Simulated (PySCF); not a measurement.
Gas-phase reaction: 2 c-Si3H6 + 2 H2 + N2H2 → 2 trisilylamine

Energies from PySCF, thermal terms from the rigid-rotor harmonic-oscillator model, ideal gas at 1 bar. † marks an energy on the PBE0/def2-TZVP geometry and frequencies; other levels use their own. MP2 and CCSD(T) freeze the core. 6-31G* has spherical d functions here. All species are closed-shell singlets. B3LYP is the form with VWN-RPA correlation. c-Si3H6: computed as isolated molecules; such fragments, hydroxides, amides, oligomers or adducts are transient or little studied in the gas. MP2 isn't extrapolated to the basis-set limit. CCSD(T) isn't extrapolated to the basis-set limit.

```json
[
 {"level": "B3LYP/6-31G*", "ΔH°(298 K), kJ": "___"},
 {"level": "B3LYP/def2-TZVP†", "ΔH°(298 K), kJ": "-847"},
 {"level": "CCSD(T)/def2-SVP†", "ΔH°(298 K), kJ": "-837"},
 {"level": "MP2/def2-SVP†", "ΔH°(298 K), kJ": "___"},
 {"level": "LDA/def2-TZVP†", "ΔH°(298 K), kJ": "-832"}
]
```

Problem. Complete the blanks.

Solution. 
- B3LYP/6-31G*, ΔH°(298 K), kJ: -788
- MP2/def2-SVP†, ΔH°(298 K), kJ: -888
